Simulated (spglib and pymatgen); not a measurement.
# GdIn in P4/mmm

Space group P4/mmm (No. 123); a = b = 3.838 Å, c = 3.712 Å, α = β = γ = 90.00°

| atom | site | symmetry | x | y | z |
|---|---|---|---|---|---|
| Gd | 1a | 4/mmm | 0.0000 | 0.0000 | 0.0000 |
| In | 1d | 4/mmm | 0.5000 | 0.5000 | 0.5000 |

Describe the stacking of atomic layers parallel to (100) and the surface mesh of an ideal cut.

Surface mesh 3.712 Å × 3.838 Å, angle 90.0°, area 14.25 Å². The stacking repeats (up to a lateral shift) every 3.838 Å. Layers (atoms within 0.1 Å grouped), per mesh:

| layer | height (Å) | atoms | gap to next (Å) |
|---|---|---|---|
| 1 | 0.00 | Gd | 1.92 |
| 2 | 1.92 | In | 1.92 |

Structure: Materials Project mp-19819, relaxed with DFT. By spglib and pymatgen, symprec 0.01 Å.
